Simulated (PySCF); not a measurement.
Gas-phase reaction: 3 C₂H₆ + 3 C₃H₄ (allene) → 5 C₃H₆ (propylene)

Energies from PySCF, thermal terms from the rigid-rotor harmonic-oscillator model, ideal gas at 1 bar. 'Table' is the NASA 1993 thermochemical table (part measured, part estimated). † marks an energy on the PBE0/def2-TZVP geometry and frequencies; other levels use their own. MP2 freezes the core. All species are closed-shell singlets. MP2 isn't extrapolated to the basis-set limit.

```csv
level,"ΔH°(298 K), kJ"
table,-222.7
BLYP/def2-TZVP†,-144.8
MP2/def2-SVP†,?
PBE/def2-SVP,?
PBE0/def2-TZVP,-198.5
ωB97X-V/def2-TZVP†,?
```

**Question.** Some entries are withheld; supply them.

**Answer.** 
- MP2/def2-SVP†, ΔH°(298 K), kJ: -232.6
- PBE/def2-SVP, ΔH°(298 K), kJ: -191.5
- ωB97X-V/def2-TZVP†, ΔH°(298 K), kJ: -212.7
